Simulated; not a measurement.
Gas-phase reaction in SMILES: C=C(Cl)Cl + 2 C (CH4) -> C=C (C2H4) + 2 CCl (CH3Cl)

Quantity: bond separation energy (enthalpy at 298 K), in kcal/mol. Conventions: no dispersion term unless named; non-relativistic; LANL2DZ with its own core potentials from Na on; valence correlation only; six Cartesian d functions in 6-31G* and its kin unless marked 5d; spin-orbit terms left out. First-principles rows: single points at B3LYP-D3(BJ) geometries, with unscaled harmonic terms from B3LYP/6-31G* at its own minima. The Hartree-Fock reference of C=C(Cl)Cl is unstable towards a lower, spin-broken solution.

Measured values: Active Thermochemical Tables 1.112 (ions: stationary electron), as tabulated in the package chemicals; CRC Handbook, as tabulated in the package chemicals; they hold spin-orbit and core effects, anharmonicity. 

Value to compare with, the measured value: 8.0 kcal/mol.

```csv
level,program,bond separation energy (enthalpy at 298 K) (kcal/mol),error
PBE/def2-SVP,unnamed code,12.8,4.8
B3LYP/STO-3G,unnamed code,8.0,0.0
B3LYP/6-31G*,unnamed code,6.1,-1.9
B3LYP/6-31+G*,unnamed code,5.2,-2.8
B3LYP/cc-pVDZ,unnamed code,6.5,-1.5
MP2/LANL2DZ,unnamed code,2.2,-5.8
B3LYP/def2-TZVPD,unnamed code,6.3,-1.7
wB97M-V/def2-TZVPD,unnamed code,7.3,-0.7
```

Among the 6 habitual levels, MP2/LANL2DZ lies farthest from the measured value (-5.8 kcal/mol) and B3LYP/STO-3G nearest (0.0); 1 of 6 lie above it, and their mean absolute error is 2.8 kcal/mol, the median 2.3. One case shows no general order.

The levels are drawn from those run, B3LYP/6-31G* more often than the rest, none by its result; left out are runs that failed, that the program found above a lower state of the same kind, or whose <S^2> lies over 0.5 above the pure value.
